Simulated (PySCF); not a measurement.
Gas-phase reaction: 4 GeS + 2 SO2 = 2 Ge2O2 + S6

Method: PySCF energies (xtb for GFN2) plus ideal-gas RRHO corrections (1 bar). † marks an energy on the PBE0/def2-TZVP geometry and frequencies; other levels use their own. MP2 freezes the core. 6-31G* has spherical d functions here. All species are closed-shell singlets. B3LYP is the form with VWN-RPA correlation. Ge: all electrons, no relativistic terms. Ge2O2: computed as isolated molecules; such fragments, hydroxides, amides, oligomers or adducts are transient or little studied in the gas. MP2 isn't extrapolated to the basis-set limit; its ΔH°(298 K) is -276.3 kJ in def2-SVP and -315.6 kJ in def2-TZVPP. The harmonic model lacks anharmonicity and excited electronic states, which grow with temperature; levels with a mode under 35 cm⁻¹ are left out.

| level | ΔE electronic, kJ | ΔH°(298 K), kJ | ΔS°(298 K), J/K | ΔG°(1600 K), kJ |
|---|---|---|---|---|
| B3LYP/def2-TZVP† | -263 | -262 | -490 | 471 |
| BLYP/def2-TZVP† | -210 | -208 | -490 | 525 |
| GFN2-xTB | -531 | -534 | -460 | 143 |
| HF/6-31G* | -287 | -286 | -503 | 468 |
| MP2/def2-SVP† | -278 | -276 | -490 | 456 |
| PBE/def2-SVP | -366 | -364 | -472 | 339 |
| PBE0/def2-QZVP† | -340 | -338 | -490 | 395 |
| PBE0/def2-SVP† | -414 | -413 | -490 | 320 |
| ωB97X-V/def2-TZVP† | -398 | -396 | -490 | 337 |
ΔH° is lowest at GFN2-xTB and highest at BLYP/def2-TZVP†. No reference value is set beside these.
